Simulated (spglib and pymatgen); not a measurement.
Simulated powder pattern, Fe Kα, λ = 1.93735 Å (kinematic, ideal powder, no thermal factors, no anomalous dispersion; the 14 strongest lines at most, above 1 %, up to 2θ = 90°):

| 2θ (°) | I/Imax (%) |
|---|---|
| 28.55 | 1.7 |
| 33.77 | 16 |
| 46.37 | 6.8 |
| 50.56 | 15 |
| 53.98 | 100 |
| 54.82 | 36 |
| 59.10 | 3.4 |
| 63.46 | 61 |
| 77.80 | 8.5 |
| 82.83 | 1.0 |
| 84.16 | 1.7 |
| 84.85 | 2.0 |

Problem. To which candidate does the pattern belong?
A. VN, P-6m2 (No. 187), a = b = 2.7339 Å, c = 2.6414 Å, α = β = 90.00°, γ = 120.00°
B. VSi2, P6₄22 (No. 181), a = b = 4.5363 Å, c = 6.3125 Å, α = β = 90.00°, γ = 120.00°
C. V3Ge, Pm-3n (No. 223), a = b = c = 4.7402 Å, α = β = γ = 90.00°

Solution. B, VSi2, P6₄22 (No. 181), a = b = 4.5363 Å, c = 6.3125 Å, α = β = 90.00°, γ = 120.00°

Other candidates: VN, DFT-relaxed, Materials Project mp-1018027; V3Ge, DFT-relaxed, Materials Project mp-1221.

Coordinates from mp-11190 of the Materials Project (computed, not measured). (spglib and pymatgen; tolerance 0.01 Å.)
